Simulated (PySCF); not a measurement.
CF$_{3}$I, charge +1, doublet (typed; the unrestricted solution is spin-contaminated), geometry from GFN2-xTB (a state made from the parent by changing its charge; the spin is typed, not shown lowest) (all electrons, no relativity), with bond 5-2 at 1.5 times its length; HF/3-21G run with PySCF.

Here is a job for PySCF.
```python
from pyscf import gto, scf

mol = gto.Mole()
mol.atom = '''
    F    -1.797752    1.188896   -0.240304
    C    -1.513797   -0.032860   -0.039150
    F    -1.796453   -0.484531    1.114055
    F    -1.734198   -0.820029   -1.011554
    I     2.371193    0.051471    0.061324
'''
mol.basis = '3-21g'
mol.charge = 1
mol.spin = 1
mol.verbose = 4
mol.build()

mf = scf.UHF(mol)
mf.kernel()
mo_i, mo_e, stable_i, stable_e = mf.stability(internal=True, external=True, return_status=True, nroots=6, tol=1e-6)
print('internally stable:', stable_i, ' externally stable:', stable_e)
if not stable_i:
    umf = mf.copy()
    umf.scf_summary = {}
    umf.kernel(umf.make_rdm1(mo_i, mf.mo_occ))
mf.analyze()
```

Question: Write the output that PySCF gives for this input, abridged.

Answer: 
```
PySCF version 2.14.0

[INPUT] verbose = 4
[INPUT] num. atoms = 5
[INPUT] num. electrons = 85
[INPUT] charge = 1
[INPUT] spin (= nelec alpha-beta = 2S) = 1
[INPUT] symmetry False subgroup None
[INPUT] Mole.unit = angstrom
[INPUT] Symbol           X                Y                Z      unit          X                Y                Z       unit  Magmom
[...]
nuclear repulsion = 345.3150816374
number of shells = 33
number of NR pGTOs = 141
number of NR cGTOs = 67
basis = 3-21g
ecp = {}

******** <class 'pyscf.scf.uhf.UHF'> ********
method = UHF
initial guess = minao
damping factor = 0
level_shift factor = 0
DIIS = <class 'pyscf.scf.diis.CDIIS'>
diis_start_cycle = 1
diis_space = 8
diis_damp = 0
SCF conv_tol = 1e-09
SCF conv_tol_grad = None
SCF max_cycles = 50
direct_scf = True
direct_scf_tol = 1e-13
number electrons alpha = 43  beta = 42
Set gradient conv threshold to 3.16228e-05
init E= -7204.3849809503

cycle= 1 E= -7221.02656452974  delta_E= -16.6  |g|= 0.638  |ddm|= 1.71
cycle= 2 E= -7221.19082191328  delta_E= -0.164  |g|= 0.381  |ddm|= 0.859
cycle= 3 E= -7221.24425325939  delta_E= -0.0534  |g|= 0.052  |ddm|= 0.28
cycle= 4 E= -7221.24558597918  delta_E= -0.00133  |g|= 0.0134  |ddm|= 0.0485
cycle= 5 E= -7221.24586550609  delta_E= -0.00028  |g|= 0.00427  |ddm|= 0.0361
cycle= 6 E= -7221.24595297609  delta_E= -8.75e-05  |g|= 0.00281  |ddm|= 0.0239
cycle= 7 E= -7221.24603203057  delta_E= -7.91e-05  |g|= 0.00264  |ddm|= 0.0267
cycle= 8 E= -7221.24612627486  delta_E= -9.42e-05  |g|= 0.00245  |ddm|= 0.0362
cycle= 9 E= -7221.24637623953  delta_E= -0.00025  |g|= 0.00337  |ddm|= 0.128
cycle= 10 E= -7221.24640988422  delta_E= -3.36e-05  |g|= 0.00309  |ddm|= 0.0199
cycle= 11 E= -7221.24665699582  delta_E= -0.000247  |g|= 0.00462  |ddm|= 0.152
cycle= 12 E= -7221.24599447449  delta_E= 0.000663  |g|= 0.0133  |ddm|= 0.312
cycle= 13 E= -7221.24615520014  delta_E= -0.000161  |g|= 0.0102  |ddm|= 0.0519
cycle= 14 E= -7221.24582433931  delta_E= 0.000331  |g|= 0.0154  |ddm|= 0.102
cycle= 15 E= -7221.24569712222  delta_E= 0.000127  |g|= 0.0176  |ddm|= 0.0272
cycle= 16 E= -7221.24594193884  delta_E= -0.000245  |g|= 0.0146  |ddm|= 0.0649
cycle= 17 E= -7221.24604133222  delta_E= -9.94e-05  |g|= 0.0112  |ddm|= 0.0198
cycle= 18 E= -7221.24634963651  delta_E= -0.000308  |g|= 0.0065  |ddm|= 0.13
cycle= 19 E= -7221.24626346026  delta_E= 8.62e-05  |g|= 0.00745  |ddm|= 0.045
cycle= 20 E= -7221.24666485937  delta_E= -0.000401  |g|= 0.00574  |ddm|= 0.229
cycle= 21 E= -7221.24610173461  delta_E= 0.000563  |g|= 0.0109  |ddm|= 0.289
cycle= 22 E= -7221.24603585724  delta_E= 6.59e-05  |g|= 0.0119  |ddm|= 0.0225
cycle= 23 E= -7221.24604489722  delta_E= -9.04e-06  |g|= 0.012  |ddm|= 0.00434
cycle= 24 E= -7221.24607063693  delta_E= -2.57e-05  |g|= 0.0116  |ddm|= 0.00859
cycle= 25 E= -7221.24608003996  delta_E= -9.4e-06  |g|= 0.0117  |ddm|= 0.00444
cycle= 26 E= -7221.24579340931  delta_E= 0.000287  |g|= 0.0168  |ddm|= 0.0767
cycle= 27 E= -7221.24584243331  delta_E= -4.9e-05  |g|= 0.0159  |ddm|= 0.0107
cycle= 28 E= -7221.24566972943  delta_E= 0.000173  |g|= 0.0182  |ddm|= 0.0403
cycle= 29 E= -7221.24645396951  delta_E= -0.000784  |g|= 0.0052  |ddm|= 0.275
cycle= 30 E= -7221.24671522827  delta_E= -0.000261  |g|= 0.00667  |ddm|= 0.153
cycle= 31 E= -7221.24623016187  delta_E= 0.000485  |g|= 0.00937  |ddm|= 0.264
cycle= 32 E= -7221.24629960394  delta_E= -6.94e-05  |g|= 0.00824  |ddm|= 0.0319
cycle= 33 E= -7221.24628691579  delta_E= 1.27e-05  |g|= 0.00839  |ddm|= 0.00636
cycle= 34 E= -7221.24627536809  delta_E= 1.15e-05  |g|= 0.00843  |ddm|= 0.00627
cycle= 35 E= -7221.24619595531  delta_E= 7.94e-05  |g|= 0.00967  |ddm|= 0.0352
cycle= 36 E= -7221.246234871  delta_E= -3.89e-05  |g|= 0.00927  |ddm|= 0.018
cycle= 37 E= -7221.2462188778  delta_E= 1.6e-05  |g|= 0.00948  |ddm|= 0.00732
cycle= 38 E= -7221.2462388857  delta_E= -2e-05  |g|= 0.00897  |ddm|= 0.00766
cycle= 39 E= -7221.24665113665  delta_E= -0.000412  |g|= 0.00553  |ddm|= 0.226
cycle= 40 E= -7221.24629084  delta_E= 0.00036  |g|= 0.0079  |ddm|= 0.204
cycle= 41 E= -7221.2463144897  delta_E= -2.36e-05  |g|= 0.00759  |ddm|= 0.012
cycle= 42 E= -7221.24628776035  delta_E= 2.67e-05  |g|= 0.00799  |ddm|= 0.0133
cycle= 43 E= -7221.24626918384  delta_E= 1.86e-05  |g|= 0.00794  |ddm|= 0.011
cycle= 44 E= -7221.24626793659  delta_E= 1.25e-06  |g|= 0.00785  |ddm|= 0.00242
cycle= 45 E= -7221.24626288912  delta_E= 5.05e-06  |g|= 0.00787  |ddm|= 0.00272
cycle= 46 E= -7221.24636611327  delta_E= -0.000103  |g|= 0.00608  |ddm|= 0.053
cycle= 47 E= -7221.24639871708  delta_E= -3.26e-05  |g|= 0.00574  |ddm|= 0.0198
cycle= 48 E= -7221.24668929122  delta_E= -0.000291  |g|= 0.00503  |ddm|= 0.168
cycle= 49 E= -7221.24642764968  delta_E= 0.000262  |g|= 0.00623  |ddm|= 0.147
cycle= 50 E= -7221.24647347362  delta_E= -4.58e-05  |g|= 0.0063  |ddm|= 0.0297
SCF not converged.
SCF energy = -7221.24647347362 after 50 cycles  <S^2> = 0.87230229  2S+1 = 2.1187754
uhf_internal: lowest eigs of H = [-2.02668925e-07  1.75537541e-03  4.34293706e-02  8.21421300e-02
  3.44169675e-01  3.75279682e-01]
<class 'pyscf.scf.uhf.UHF'> wavefunction is stable in the internal stability analysis
uhf_real2complex: lowest eigs of H = [0.00039653 0.02220531 0.04150111 0.04934265 0.17214474 0.17917472]
<class 'pyscf.scf.uhf.UHF'> wavefunction is stable in the real -> complex stability analysis
uhf_external: lowest eigs of H = [-0.00034391  0.00582416  0.02044787  0.02458728  0.06588713  0.07787778]
<class 'pyscf.scf.uhf.UHF'> wavefunction has an UHF/UKS -> GHF/GKS instability
internally stable: True  externally stable: False
**** SCF Summaries ****
Total Energy =                       -7221.246473473621336
Nuclear Repulsion Energy =             345.315081637400340
One-electron Energy =               -10609.610742044096696
Two-electron Energy =                 3043.049186933075362
Two-electron Coulomb Energy =         3251.680260489240027
DFT Exchange-Correlation Energy =     -208.631073556164665
**** MO energy ****
                             alpha | beta                alpha | beta
[...]
To work with the spin densities directly, `use mulliken_meta_spin()` only printing them here.

 ** Mulliken spin pop alpha/beta on meta-lowdin orthogonal AOs **
 ** Mulliken Spin Density (per AO)  **
spin_pop of  0 F 1s       -0.00000
spin_pop of  0 F 2s       -0.00092
spin_pop of  0 F 3s       -0.00003
spin_pop of  0 F 2px      -0.01141
spin_pop of  0 F 2py       0.00191
spin_pop of  0 F 2pz       0.00032
spin_pop of  0 F 3px      -0.00015
spin_pop of  0 F 3py      -0.00003
spin_pop of  0 F 3pz      -0.00001
spin_pop of  1 C 1s        0.00000
spin_pop of  1 C 2s       -0.03544
spin_pop of  1 C 3s       -0.00203
spin_pop of  1 C 2px      -0.11017
spin_pop of  1 C 2py      -0.00087
spin_pop of  1 C 2pz      -0.00091
spin_pop of  1 C 3px      -0.00025
spin_pop of  1 C 3py      -0.00010
spin_pop of  1 C 3pz      -0.00011
spin_pop of  2 F 1s       -0.00000
spin_pop of  2 F 2s       -0.00093
spin_pop of  2 F 3s       -0.00003
spin_pop of  2 F 2px      -0.01145
spin_pop of  2 F 2py       0.00045
spin_pop of  2 F 2pz       0.00177
spin_pop of  2 F 3px      -0.00015
spin_pop of  2 F 3py      -0.00001
spin_pop of  2 F 3pz      -0.00003
spin_pop of  3 F 1s       -0.00000
spin_pop of  3 F 2s       -0.00092
spin_pop of  3 F 3s       -0.00003
spin_pop of  3 F 2px      -0.01105
spin_pop of  3 F 2py       0.00079
spin_pop of  3 F 2pz       0.00105
spin_pop of  3 F 3px      -0.00015
spin_pop of  3 F 3py      -0.00002
spin_pop of  3 F 3pz      -0.00003
spin_pop of  4 I 1s        0.00000
spin_pop of  4 I 2s        0.00000
spin_pop of  4 I 3s        0.00000
spin_pop of  4 I 4s        0.00002
spin_pop of  4 I 5s        0.00036
spin_pop of  4 I 6s       -0.00112
spin_pop of  4 I 2px       0.00000
spin_pop of  4 I 2py       0.00001
spin_pop of  4 I 2pz       0.00000
spin_pop of  4 I 3px       0.00001
spin_pop of  4 I 3py       0.00004
spin_pop of  4 I 3pz       0.00000
spin_pop of  4 I 4px       0.00008
spin_pop of  4 I 4py       0.00034
spin_pop of  4 I 4pz       0.00001
spin_pop of  4 I 5px       0.18427
spin_pop of  4 I 5py       0.95838
spin_pop of  4 I 5pz       0.04030
spin_pop of  4 I 6px      -0.00212
spin_pop of  4 I 6py       0.00034
spin_pop of  4 I 6pz       0.00002
spin_pop of  4 I 3dxy      0.00000
spin_pop of  4 I 3dyz      0.00000
spin_pop of  4 I 3dz^2    -0.00000
spin_pop of  4 I 3dxz     -0.00000
spin_pop of  4 I 3dx2-y2   -0.00000
spin_pop of  4 I 4dxy      0.00000
spin_pop of  4 I 4dyz     -0.00000
spin_pop of  4 I 4dz^2    -0.00000
spin_pop of  4 I 4dxz     -0.00000
spin_pop of  4 I 4dx2-y2   -0.00000
 ** Mulliken Spin Density (per atom)  **
spin density of  0 F =     -0.01033
spin density of  1 C =     -0.14989
spin density of  2 F =     -0.01038
spin density of  3 F =     -0.01035
spin density of  4 I =      1.18094
 ** Mulliken pop alpha/beta on meta-lowdin orthogonal AOs **
 ** Mulliken pop       alpha | beta **
In total            43.00000 | 42.00000
 ** Mulliken atomic charges   ( Nelec_alpha | Nelec_beta ) **
charge of  0F =     -0.07254  (     4.53111      4.54143 )
charge of  1C =      1.01556  (     2.41728      2.56716 )
charge of  2F =     -0.07181  (     4.53071      4.54110 )
charge of  3F =     -0.07225  (     4.53095      4.54130 )
charge of  4I =      0.20104  (    26.98995     25.80901 )

WARN: System has nonzero charge 1; the dipole moment is origin-dependent.
Location of origin: [0. 0. 0.]

Dipole moment(X, Y, Z, Debye): -2.82906, -0.06390, -0.07104
```

Convergence was not reached.
